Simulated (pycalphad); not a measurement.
All values are pycalphad results on the COST 507 light-alloy database (1999) (1 atm), not direct measurements. The data set is of 1999 and partly superseded. Amounts are mole fractions of atoms.

Q: Give the equilibrium state of Al-35.62Fe (at.%) at 850 K.

A: AL2FE, fraction 0.866, with 33.3 Fe at.%; ordered bcc (B2), fraction 0.134, with 50.5 Fe at.%.

Q: Give the equilibrium state of Al-35.62Fe (at.%) at 1450 K.

A: liquid, fraction 0.525, with 33.6 Fe at.%; AL5FE4, fraction 0.475, with 37.9 Fe at.%.

Database names, with the compositions (at.%) that they take in these runs: AL5FE4: Al 60-62 Fe 38-40; AL2FE: Al 67 Fe 33.
